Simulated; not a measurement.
Consider the energy of the reaction as written. Reaction: cell B → cell A. Negative: the products are lower in energy.

Cell A: a sheet of composition TaS2, 3 atoms, hexagonal cell of 3.34 Å (9.7 Å²), symmetry P-6m2 within 0.02 Å, 3.1 Å thick under 16 Å of vacuum, in-plane vectors relaxed; planes from bottom to top: S | Ta | S; a model cell; partly filled levels (a metallic host or states in the gap) with PBE; spin state with PBE: no moments, k-point mesh 12×12×1.
```yaml
crystal:
  lattice:
    - [3.34126, 0.00000, 0.00000]
    - [-1.67063, 2.89362, 0.00000]
    - [0.00000, 0.00000, 19.04028]
  atoms:
    - { symbol: Ta, position: [0.66667, 0.33333, 0.50000] }
    - { symbol: S, position: [0.33333, 0.66667, 0.41791] }
    - { symbol: S, position: [0.33333, 0.66667, 0.58209] }
```

Cell B: a sheet of composition TaS2, 3 atoms, hexagonal cell of 3.38 Å (9.9 Å²), symmetry P-3m1 within 0.02 Å, 3.1 Å thick under 16 Å of vacuum, in-plane vectors relaxed; planes from bottom to top: S | Ta | S; a model cell; partly filled levels (a metallic host or states in the gap) with PBE; spin state with PBE: no moments, k-point mesh 12×12×1.
```xyz
3
Lattice="3.3814 0.0000 0.0000 -1.6907 2.9284 0.0000 0.0000 0.0000 18.9203" Properties=species:S:1:pos:R:3 pbc="T T T"
Ta     0.0000     0.0000     9.4602
S      0.0000     1.9523    10.9905
S      1.6907     0.9761     7.9298
```

Computed with an electronic-structure code (plane waves, PAW), its PAW set soft_1, cutoff 420 eV. The structures are at rest with PBE. Neutral cells; Fermi-Dirac smearing of at most 0.05 eV in the solids, energies taken to zero width. A dispersion term (D3(BJ), or D4 for r2SCAN) was computed beside these levels and is taken off wherever the name lacks it. Space groups of crystals are read within 0.01 Å. Nuclei at rest; no vibrational terms. The runs are scalar-relativistic, without spin-orbit coupling. Cell A has symmetry P-6m2 within 0.02 Å and got no random move, so less symmetric positions, which may lie lower, weren't tried. Cell B has symmetry P-3m1 within 0.02 Å and got no random move, so less symmetric positions, which may lie lower, weren't tried.

### Question
Give the value at the level PBE.

### Answer
-0.06 eV, for cell B → cell A.

The program is a first-principles code.
